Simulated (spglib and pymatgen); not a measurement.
Space group F-43m (No. 216); a = b = c = 7.9935 Å, α = β = γ = 90.00°

```csv
atom,site,symmetry,x,y,z
La,4a,-43m,0.0000,0.0000,0.0000
Er,4d,-43m,0.7500,0.7500,0.7500
Al,16e,.3m,0.3750,0.3750,0.3750
```

**Question.** What layers does a cut along (001) meet, and what is the surface unit cell?

**Answer.** Surface mesh 5.652 Å × 5.652 Å, angle 90.0°, area 31.95 Å². The stacking repeats (up to a lateral shift) every 3.997 Å. Layers (atoms within 0.1 Å grouped), per mesh:

```tsv
layer	height (Å)	atoms	gap to next (Å)
1	0.00	Er	1.00
2	1.00	Al2	1.00
3	2.00	La	1.00
4	3.00	Al2	1.00
```

Coordinates from mp-1222875 of the Materials Project (computed, not measured). Analysis: spglib and pymatgen, 0.01 Å.
